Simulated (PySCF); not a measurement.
Gas-phase reaction: Si(NH2)4 + SiH + 3 H = 2 SiH2(NH2)2

Computed with PySCF and rigid-rotor harmonic-oscillator thermochemistry at 1 bar. † marks an energy on the PBE0/def2-TZVP geometry and frequencies; other levels use their own. MP2 freezes the core. 6-31G* has spherical d functions here. Open shells (unrestricted): SiH (multiplicity 2, electronic degeneracy 4), H (multiplicity 2); the rest are closed-shell singlets. Spin-orbit splitting is ignored; it lowers the true energy and changes the entropy of SiH. B3LYP is the form with VWN-RPA correlation. No R ln 2 is added for the mirror-image form of SiH2(NH2)2. Si(NH2)4, SiH2(NH2)2: computed as isolated molecules; such fragments, hydroxides, amides, oligomers or adducts are transient or little studied in the gas. MP2 isn't extrapolated to the basis-set limit; its ΔH°(298 K) is -889.6 kJ in def2-SVP and -926.4 kJ in def2-TZVPP. The harmonic model lacks anharmonicity and excited electronic states, which grow with temperature; levels with a mode under 35 cm⁻¹ are left out. Internal rotation in Si(NH2)4, SiH2(NH2)2 is treated as a harmonic vibration of one conformer, which makes the entropy rough.

ΔH° and ΔS° at 298 K: B3LYP/6-31G* -944 kJ, -301 J/K; B3LYP/def2-TZVP† -956 kJ, -299 J/K; BLYP/def2-TZVP† -937 kJ, -299 J/K; M06-2X/def2-TZVP† -939 kJ, -299 J/K; MP2/def2-SVP† -890 kJ, -299 J/K; MP2/def2-TZVPP† -926 kJ, -299 J/K.

**Question.** With the heat capacities included, give log10 K (1 bar) at 800, 1400, 1600, 1800, 2500 K from B3LYP/6-31G*, B3LYP/def2-TZVP†, BLYP/def2-TZVP†, M06-2X/def2-TZVP†, MP2/def2-SVP†, MP2/def2-TZVPP†.

**Answer.** 
```tsv
T (K)	B3LYP/6-31G*	B3LYP/def2-TZVP†	BLYP/def2-TZVP†	M06-2X/def2-TZVP†	MP2/def2-SVP†	MP2/def2-TZVPP†
800	45.1	46.0	44.8	44.9	41.7	44.1
1400	18.1	18.7	18.0	18.1	16.2	17.6
1600	13.6	14.1	13.5	13.6	12.0	13.2
1800	10.1	10.6	10.0	10.1	8.7	9.7
2500	2.2	2.6	2.2	2.3	1.3	2.0
```
